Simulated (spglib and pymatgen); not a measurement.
Eu(SiPd)2: a form to analyse

This cell was written in a non-standard basis with a shifted origin.

```
Eu(SiPd)2
1.0
   -2.03202     1.01396     5.34624
    9.18779    -4.73041    -3.19615
   -1.96944     3.14705    -4.70296
Eu Pd Si
1 2 2
Direct
  0.70254   0.01501   0.00842
  0.20254   0.51501   0.25842
  0.20254   0.51501   0.75842
  0.94564   0.01501   0.62997
  0.45944   0.01501   0.38687
```

Q: Determine the space group and list the independent atoms.

A: Tetragonal, point group 4/mmm, Pearson symbol tI10; the primitive cell holds 5 atoms. Sites, in one of the equivalent choices of origin:

Space group I4/mmm (No. 139); a = 4.2368 Å, b = 4.2368 Å, c = 9.9528 Å, α = 90.00°, β = 90.00°, γ = 90.00°

```tsv
atom	site	symmetry	x	y	z
Eu	2a	4/mmm	0.0000	0.0000	0.0000
Si	4e	4mm	0.0000	0.0000	0.3784
Pd	4d	-4m2	0.0000	0.5000	0.2500
```

Coordinates from mp-20115 of the Materials Project (computed, not measured). Analysis: spglib and pymatgen, 0.01 Å.
